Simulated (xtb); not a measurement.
H$_{2}$I$_{2}$Si, triplet, at the geometry of the source list (a higher spin typed on purpose: for a closed-shell molecule this is an excited state); GFN1-xTB (xtb).

Input for xtb:
```
$ xtb mol.xyz --gfn 1 --uhf 2 --json

# file mol.xyz
5

Si    -0.00390000    -0.26580000     0.00550000
I      2.01550000     1.13410000     0.00510000
I     -1.98110000     1.19200000    -0.05340000
H     -0.03290000    -1.00430000     1.25140000
H      0.00240000    -1.05600000    -1.20860000
```

Question: What does xtb print? Leave out banner, timings and long lists.

Answer: 
```
   ID    Z sym.   atoms
    1   14 Si     1
    2   53 I      2, 3
    3    1 H      4, 5

           -------------------------------------------------
          |                Calculation Setup                |
           -------------------------------------------------

           -------------------------------------------------
          |                 G F N 1 - x T B                 |
           -------------------------------------------------

          ...................................................
          :                      SETUP                      :
          :.................................................:
          :  # basis functions                  34          :
          :  # atomic orbitals                  31          :
          :  # shells                           13          :
          :  # electrons                        20          :
          :  # halogen bonds                     0          :
          :  max. iterations                   250          :
          :  Hamiltonian                  GFN1-xTB          :
          :  restarted?                      false          :
          :  GBSA solvation                  false          :
          :  PC potential                    false          :
          :  electronic temp.          300.0000000     K    :
          :  accuracy                    1.0000000          :
          :  -> integral cutoff          0.2500000E+02      :
          :  -> integral neglect         0.1000000E-07      :
          :  -> SCF convergence          0.1000000E-05 Eh   :
          :  -> wf. convergence          0.2000000E-04 e    :
          :  Broyden damping             0.4000000          :
          :  net charge                          0          :
          :  unpaired electrons                  2          :
          ...................................................

 iter      E             dE          RMSdq      gap      omega  full diag
   1    -10.5725897 -0.105726E+02  0.871E+00    0.13       0.0  T
   2    -10.5396211  0.329685E-01  0.496E+00    0.17       1.0  T
   3    -10.7484674 -0.208846E+00  0.324E+00    0.05       1.0  T
   4    -10.7711775 -0.227101E-01  0.100E+00    0.09       1.0  T
   5    -10.7730423 -0.186475E-02  0.419E-01    0.11       1.0  T
   6    -10.7717435  0.129878E-02  0.520E-01    0.11       1.0  T
   7    -10.7741829 -0.243935E-02  0.366E-01    0.10       1.0  T
   8    -10.7751667 -0.983778E-03  0.484E-02    0.11       1.0  T
[...]
         :: total energy             -10.728749625875 Eh    ::
[...]
        14                         -0.1364396              -3.7127
        15                         -0.1113223              -3.0292
        16                         -0.1033237              -2.8116
        17                         -0.0897133              -2.4412
        18                         -0.0877534              -2.3879
        19                         -0.0800845              -2.1792
        20                         -0.0732163              -1.9923
        21                         -0.0691358              -1.8813
        22                         -0.0522106              -1.4207
       ...                                ...                  ...
        31                          1.4800884              40.2753
      -------------------------------------------------------------
                  HL-Gap            0.0038437 Eh            0.1046 eV
             Fermi-level           -0.3196983 Eh           -8.6994 eV

  Mulliken/CM5 charges         n(s)   n(p)   n(d)
     1Si    0.04756 -0.25321   1.227  1.943  0.782
     2I     0.02928  0.09140   1.993  4.802  0.175
     3I     0.02926  0.09138   1.993  4.802  0.176
     4H    -0.05305  0.03521   1.053  0.000  0.000
     5H    -0.05305  0.03521   1.053  0.000  0.000

Wiberg/Mayer (AO) data.
largest (>0.10) Wiberg bond orders for each atom

 ---------------------------------------------------------------------------
     #   Z sym  total        # sym  WBO       # sym  WBO       # sym  WBO
 ---------------------------------------------------------------------------
     1  14 Si   4.336 --     2 I    1.273     3 I    1.273     5 H    0.895
                             4 H    0.895
     2  53 I    1.605 --     1 Si   1.273     3 I    0.290
     3  53 I    1.605 --     1 Si   1.273     2 I    0.290
     4   1 H    0.952 --     1 Si   0.895
     5   1 H    0.952 --     1 Si   0.895
 ---------------------------------------------------------------------------

Topologies differ in total number of bonds
Writing topology from bond orders to xtbtopo.mol

 dipole moment from electron density (au)
     X       Y       Z
  -0.0003  -0.0330   0.0007  total (Debye):    0.084

           -------------------------------------------------
          | TOTAL ENERGY              -10.728749625875 Eh   |
          | GRADIENT NORM               0.060179179793 Eh/α |
          | HOMO-LUMO GAP               0.104592286927 eV   |
           -------------------------------------------------

normal termination of xtb
```
